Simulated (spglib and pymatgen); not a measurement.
Simulated powder pattern, Cu Kα1, λ = 1.54056 Å (kinematic, ideal powder, no thermal factors, no anomalous dispersion; the 14 strongest lines at most, above 1 %, up to 2θ = 90°):

```tsv
2θ (°)	I/Imax (%)
16.64	98
16.91	31
17.38	44
19.42	75
19.75	31
26.95	44
27.54	100
28.14	95
28.22	37
32.68	30
39.42	57
40.13	28
49.00	27
49.17	31
```

Question: Pick the candidate that matches the pattern.
(A) K3GdF6, P2₁/c (No. 14), a = 6.3210 Å, b = 6.6107 Å, c = 10.8335 Å, α = γ = 90.00°, β = 124.00°
(B) GdHfF7, P2₁ (No. 4), a = 6.0742 Å, b = 5.7257 Å, c = 8.2406 Å, α = γ = 90.00°, β = 102.26°
(C) KGdF4, Pnma (No. 62), a = 6.1343 Å, b = 3.6434 Å, c = 15.3815 Å, α = β = γ = 90.00°
(D) K2HfF6, C2/c (No. 15), a = 6.5232 Å, b = 11.3354 Å, c = 6.8310 Å, α = γ = 90.00°, β = 90.92°

Answer: A, K3GdF6, P2₁/c (No. 14), a = 6.3210 Å, b = 6.6107 Å, c = 10.8335 Å, α = γ = 90.00°, β = 124.00°

Other candidates: KGdF4, DFT-relaxed, Materials Project mp-1211415; GdHfF7, DFT-relaxed, Materials Project mp-1212387; K2HfF6, DFT-relaxed, Materials Project mp-14128.

Structure: Materials Project mp-13229, relaxed with DFT. Analysis: spglib and pymatgen, 0.01 Å.
